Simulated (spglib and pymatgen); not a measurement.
A powder of BaGa3Sn is tetragonal.

Simulated powder pattern, Cu Kα, λ = 1.54184 Å (kinematic, ideal powder, no thermal factors, no anomalous dispersion; the 18 strongest lines at most, above 1 %, up to 2θ = 90°):

```json
[
 {"2θ (°)": "25.75", "I/Imax (%)": "32"},
 {"2θ (°)": "30.70", "I/Imax (%)": "100"},
 {"2θ (°)": "30.86", "I/Imax (%)": "99"},
 {"2θ (°)": "36.74", "I/Imax (%)": "89"},
 {"2θ (°)": "42.50", "I/Imax (%)": "21"},
 {"2θ (°)": "45.97", "I/Imax (%)": "27"},
 {"2θ (°)": "48.72", "I/Imax (%)": "55"},
 {"2θ (°)": "52.94", "I/Imax (%)": "30"},
 {"2θ (°)": "57.79", "I/Imax (%)": "18"},
 {"2θ (°)": "60.24", "I/Imax (%)": "23"},
 {"2θ (°)": "62.45", "I/Imax (%)": "25"},
 {"2θ (°)": "62.54", "I/Imax (%)": "13"},
 {"2θ (°)": "74.79", "I/Imax (%)": "15"},
 {"2θ (°)": "78.15", "I/Imax (%)": "9.4"},
 {"2θ (°)": "81.51", "I/Imax (%)": "15"},
 {"2θ (°)": "82.20", "I/Imax (%)": "13"},
 {"2θ (°)": "86.34", "I/Imax (%)": "11"},
 {"2θ (°)": "89.62", "I/Imax (%)": "14"}
]
```

**Question.** Assign Miller indices and find the cell.

**Answer.** Centring I, a = b = 4.8921 Å, c = 10.7876 Å, α = β = γ = 90.00°. Lines: 25.75° (110), 30.70° (112), 30.86° (103), 36.74° (200), 42.50° (114), 45.97° (105), 48.72° (213), 52.94° (220), 57.79° (116), 60.24° (215), 62.45° (312), 62.54° (303), 74.79° (323), 78.15° (400), 81.51° (208), 82.20° (316), 86.34° (413), 89.62° (420). The structure behind the pattern has space group I4mm (No. 107); the lines alone need not fix it.

Coordinates from mp-1227967 of the Materials Project (computed, not measured). Analysis: spglib and pymatgen, 0.01 Å.
